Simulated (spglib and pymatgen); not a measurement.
```
CELL_PARAMETERS angstrom
     -2.02644     2.02644     4.98853
      2.02644    -2.02644     4.98853
      2.02644     2.02644    -4.98853
ATOMIC_POSITIONS crystal
  Ca 0.00000 0.00000 0.00000
  Ni 0.75000 0.25000 0.50000
  Ni 0.25000 0.75000 0.50000
  Ge 0.36798 0.36798 0.00000
  Ge 0.63202 0.63202 0.00000
```

Q: Give it as an XYZ file.

A: 
```xyz
5
Lattice="-2.0264 2.0264 4.9885 2.0264 -2.0264 4.9885 2.0264 2.0264 -4.9885" Properties=species:S:1:pos:R:3 pbc="T T T"
Ca     0.0000     0.0000     0.0000
Ni     0.0000     2.0264     2.4943
Ni     2.0264     0.0000     2.4943
Ge     0.0000     0.0000     3.6714
Ge     0.0000     0.0000     6.3057
```

The structure is the DFT-relaxed one (GGA, GGA+U or r2SCAN) of Materials Project entry mp-2949. (spglib and pymatgen; tolerance 0.01 Å.)
